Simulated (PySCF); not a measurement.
C4H6N2, SMILES N#C/C=C\CN.

Coordinates come from a B3LYP-D3(BJ)/def2-SVP optimisation. Other conformers were not sampled.

The numbers are results of TDDFT-PBE/def2-SVPD in PySCF, not measurements.

Vertical excitations. Isolated molecule, no solvent.

| state | energy (eV) | λ (nm) | f | main pairs |
|---|---|---|---|---|
| S1 | 3.64 | 340 | 0.011 | HOMO→LUMO 99 % |
| S2 | 5.51 | 225 | 0.007 | HOMO→LUMO+1 92 % |
| S3 | 5.83 | 213 | 0.053 | HOMO−2→LUMO 78 %, HOMO−1→LUMO 16 % |
| S4 | 5.88 | 211 | 0.238 | HOMO−1→LUMO 60 %, HOMO−2→LUMO 21 % |
| S5 | 6.07 | 204 | 0.037 | HOMO→LUMO+2 94 % |
| S6 | 6.25 | 198 | 0.005 | HOMO−3→LUMO 99 % |
| S7 | 6.51 | 190 | 0.002 | HOMO−1→LUMO+1 99 % |
| S8 | 6.60 | 188 | 0.001 | HOMO→LUMO+3 99 % |
| S9 | 7.01 | 177 | 0.010 | HOMO−1→LUMO+2 65 %, HOMO→LUMO+4 28 % |
| S10 | 7.03 | 176 | 0.063 | HOMO→LUMO+4 62 %, HOMO−1→LUMO+2 15 %, HOMO−4→LUMO 14 % |
| T1 | 3.44 | 361 | 0 | HOMO→LUMO 87 % |
| T2 | 3.77 | 329 | 0 | HOMO−1→LUMO 86 % |
| T3 | 5.43 | 228 | 0 | HOMO→LUMO+1 93 % |
| T4 | 5.54 | 224 | 0 | HOMO−2→LUMO 88 % |
Triplets are in the Tamm–Dancoff approximation, which puts them higher than full response would, so one can lie above its singlet here.
